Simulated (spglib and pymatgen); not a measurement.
Space group P6₃/mcm (No. 193); a = b = 8.857 Å, c = 6.241 Å, α = β = 90.00°, γ = 120.00°

```json
[
 {"atom": "Er", "site": "6g", "symmetry": "m2m", "x": "0.2472", "y": "0.2472", "z": "0.7500"},
 {"atom": "Er", "site": "4d", "symmetry": "3.2", "x": "0.3333", "y": "0.6667", "z": "0.0000"},
 {"atom": "Sb", "site": "6g", "symmetry": "m2m", "x": "0.3884", "y": "0.3884", "z": "0.2500"}
]
```

Q: List the spots of the zero-order Laue zone for the beam along [101].

A: one of each Friedel pair, out to 0.59 1/Å (kinematic intensities, thin crystal, no double diffraction; above 0.5 % of the strongest):

```
hkl      g (1/Å)  d (Å)  I (%)
-------  -------  -----  -----
010        0.130  7.670    2.4
020        0.261  3.835    4.4
1 2 -1     0.380  2.629     46
1 -3 -1    0.380  2.629     46
030        0.391  2.557    100
2 -1 -2    0.392  2.551     78
2 0 -2     0.413  2.420    6.2
2 -2 -2    0.413  2.420    6.2
1 3 -1     0.497  2.014    7.8
1 -4 -1    0.497  2.014    7.8
040        0.522  1.917    4.1
2 2 -2     0.554  1.806     32
2 -4 -2    0.554  1.806     32
3 -1 -3    0.592  1.690     22
3 -2 -3    0.592  1.690     22
```

Structure: Materials Project mp-12960, relaxed with DFT. (spglib and pymatgen; tolerance 0.01 Å.)
